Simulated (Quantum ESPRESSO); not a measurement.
What a tighter setting buys: ecutwfc, Mg2BO4 (P1, 28 atoms in the cell)

Cell: a = 9.6503 Å, b = 3.1239 Å, c = 9.3931 Å, α = 90.00°, β = 90.00°, γ = 90.00°.

Level of theory: PBEsol, GBRV 1.5 ultrasoft (PBESOL) pseudopotentials (plane waves; Quantum ESPRESSO).

Base settings: ecutwfc = 40 Ry; ecutrho = 200 Ry; occupations = smearing; smearing = fd; degauss = 0.0036749 Ry; potentials = {Mg: mg_pbesol_v1.4.uspp.F.UPF, B: b_pbesol_v1.4.uspp.F.UPF, O: o_pbesol_v1.2.uspp.F.UPF}; K_POINTS = automatic 2 6 2 0 0 0; conv_thr = 1e-10 Ry; mixing_beta = 0.3.

Misses are taken against the tightest run, 46 Ry (ecutrho: 200 Ry → 230 Ry), which need not be fully converged itself. The energy is the free energy per atom.

The count of work is k-points × plane waves × bands × iterations; it is no time, and leaves out set-up, grids and terms that scale otherwise. Core times come from one kind of shared machine and are given to one figure; runs under 30 s give none.

The starting cell comes from a database of computed structures (which also holds hypothetical and non-ambient phases and stackings), without a prior relaxation at this level. Its atoms were displaced at random from the sites of space group no. 62. In the base run, forces exceed 1 eV/Å. The run gives no clean gap (levels at the Fermi energy touch, overlap or are partly filled at this smearing), which alone does not show that the compound is a metal. Without a gap this mesh is coarse (it stands for a supercell whose shortest vector is 19 Å).

```csv
ecutwfc,energy less reference (meV/atom),pressure less reference (GPa),largest difference in the force on any atom (eV/Å),count of work / reference,core time / reference (rough)
16 Ry (ecutrho: 200 Ry → 80 Ry),11775.41,-587.05,2.408,0.21,0.3
20 Ry (ecutrho: 200 Ry → 100 Ry),3605.14,-232.14,1.656,0.29,0.4
24 Ry (ecutrho: 200 Ry → 120 Ry),991.34,-83.14,0.226,0.38,0.6
28 Ry (ecutrho: 200 Ry → 140 Ry),235.70,-26.34,0.082,0.49,0.9
32 Ry (ecutrho: 200 Ry → 160 Ry),44.10,-6.74,0.019,0.65,1
36 Ry (ecutrho: 200 Ry → 180 Ry),5.52,-0.91,0.009,0.70,1
40 Ry,1.36,0.21,0.004,0.79,1
46 Ry (ecutrho: 200 Ry → 230 Ry),0.00,0.00,0.000,1.0,1
```

Coarsest setting among those run that, with all tighter ones, holds the energy within 10 meV/atom of the reference: 36 Ry (ecutrho: 200 Ry → 180 Ry), off by 5.5 meV/atom; its saving against the reference is no more than about a factor of 2 in the count of work.

Coarsest setting among those run that, with all tighter ones, holds the energy within 5 meV/atom of the reference: 40 Ry, off by 1.4 meV/atom; its saving against the reference is no more than about a factor of 2 in the count of work.

The step from 16 Ry (ecutrho: 200 Ry → 80 Ry) to 36 Ry (ecutrho: 200 Ry → 180 Ry): it takes the miss in the energy from 12000 to 5.5 meV/atom, for 3.3 times the count of work and roughly 3 times the time.
